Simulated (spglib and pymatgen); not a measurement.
Space group R-3m, hexagonal axes (No. 166); a = b = 4.949 Å, c = 10.965 Å, α = β = 90.00°, γ = 120.00°

| atom | site | symmetry | x | y | z |
|---|---|---|---|---|---|
| Mg | 6c | 3m | 0.0000 | 0.0000 | 0.1253 |
| Si | 3b | -3m | 0.0000 | 0.0000 | 0.5000 |
| Ni | 9e | .2/m | 0.0000 | 0.5000 | 0.0000 |

Problem. Decompose the zone-centre vibrations into irreducible representations and say which are IR or Raman active.

Solution. Point group -3m, 6 atoms in the primitive cell, 18 modes. Γ = A1g + Eg + A1u + 4A2u + 5Eu. Acoustic: A2u + Eu. IR active: 3A2u + 4Eu. Raman active: A1g + Eg. Silent: A1u. (Labels as in phonopy's character tables, standard setting.)

Structure: Materials Project mp-15779, relaxed with DFT. By spglib and pymatgen, symprec 0.01 Å.
